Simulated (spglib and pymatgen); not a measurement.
```cif
data_Mo3Na3O6
_chemical_formula_sum 'Na3 Mo3 O6'
_space_group_name_H-M_alt 'R-3m :H'
_space_group_IT_number 166
_space_group_name_Hall '-R 3 2"'
_cell_length_a 3.23355
_cell_length_b 3.23355
_cell_length_c 15.65795
_cell_angle_alpha 90.000
_cell_angle_beta 90.000
_cell_angle_gamma 120.000
loop_
_atom_site_label
_atom_site_type_symbol
_atom_site_symmetry_multiplicity
_atom_site_Wyckoff_symbol
_atom_site_fract_x
_atom_site_fract_y
_atom_site_fract_z
_atom_site_occupancy
Na1 Na 3 b 0.00000 0.00000 0.50000 1
Mo1 Mo 3 a 0.00000 0.00000 0.00000 1
O1 O 6 c 0.00000 0.00000 0.26510 1
```

Task: Do the factor-group analysis of the Γ-point phonons.

Result: Point group -3m, 4 atoms in the primitive cell, 12 modes. Γ = A1g + Eg + 3A2u + 3Eu. Acoustic: A2u + Eu. IR active: 2A2u + 2Eu. Raman active: A1g + Eg. Silent: none. (Labels as in phonopy's character tables, standard setting.)

The structure is the DFT-relaxed one (GGA, GGA+U or r2SCAN) of Materials Project entry mp-578610. Worked out with spglib and pymatgen to 0.01 Å.
